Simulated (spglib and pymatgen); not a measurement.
```
CELL_PARAMETERS angstrom
      3.25094     0.00000     0.00000
      0.00000     5.68653     0.00000
      0.00000     0.00000     5.06581
ATOMIC_POSITIONS crystal
  Mn 0.00000 0.45646 0.49961
  Mn 0.00000 0.54354 0.99961
  Co 0.50000 0.05139 0.49901
  Co 0.50000 0.94861 0.99901
  P  0.50000 0.68052 0.31028
  P  0.50000 0.31948 0.81028
  P  0.00000 0.83290 0.69109
  P  0.00000 0.16710 0.19109
```

Task: Convert this structure to an XYZ file.

Result: 
```xyz
8
Lattice="3.2509 0.0000 0.0000 0.0000 5.6865 0.0000 0.0000 0.0000 5.0658" Properties=species:S:1:pos:R:3 pbc="T T T"
Mn     0.0000     2.5957     2.5309
Mn     0.0000     3.0909     5.0638
Co     1.6255     0.2922     2.5279
Co     1.6255     5.3943     5.0608
P      1.6255     3.8698     1.5718
P      1.6255     1.8167     4.1047
P      0.0000     4.7363     3.5009
P      0.0000     0.9502     0.9680
```

Coordinates from mp-1221679 of the Materials Project (computed, not measured). By spglib and pymatgen, symprec 0.01 Å.
